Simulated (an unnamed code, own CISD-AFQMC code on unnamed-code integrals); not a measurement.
C2HN, SMILES `[CH]C#N` (lower triplet) (charge 0, multiplicity 3). This triplet lies 0.67 eV below the relaxed singlet at the level B3LYP/cc-pVTZ // PBE0-D3(BJ)/def2-TZVP (unnamed code).

Cartesian coordinates (Å):
SMILES: [CH]C#N
```xyz
4

C     -0.6887    -0.0210     0.1888
C      0.6018     0.0112     0.0154
N      1.7923     0.0377    -0.0625
H     -1.7053    -0.0279    -0.1417
```
Charge 0, spin multiplicity 3.

Frozen-core correlation energies in cc-pVDZ at a geometry from PBE0-D3(BJ)/def2-TZVP, on an HF energy of -130.69081 Ha (<S^2> = 2.36). Wave-function levels are from the unnamed code, the walk from an own CISD-AFQMC code on the unnamed code integrals (time step 0.005/Ha, trial state from CCSD amplitudes, largest double 0.08).

| level | correlation energy (mHa) |
|---|---|
| MP2 | -319.2 |
| CCSD | -365.4 |
| CCSD(T) | -380.0 |
| CCSDT(Q) | -383.2 |

Question: What correlation energy does phaseless AFQMC give, and where does it lie among these levels?

Answer: -382.1 ± 0.4 mHa (one standard error). AFQMC minus each level: MP2 -62.9 mHa, CCSD -16.7 mHa, CCSD(T) -2.1 mHa, CCSDT(Q) +1.1 mHa. The trial state is poor here (a large double or spin contamination), so the constraint can bias the walk beyond its error bar.
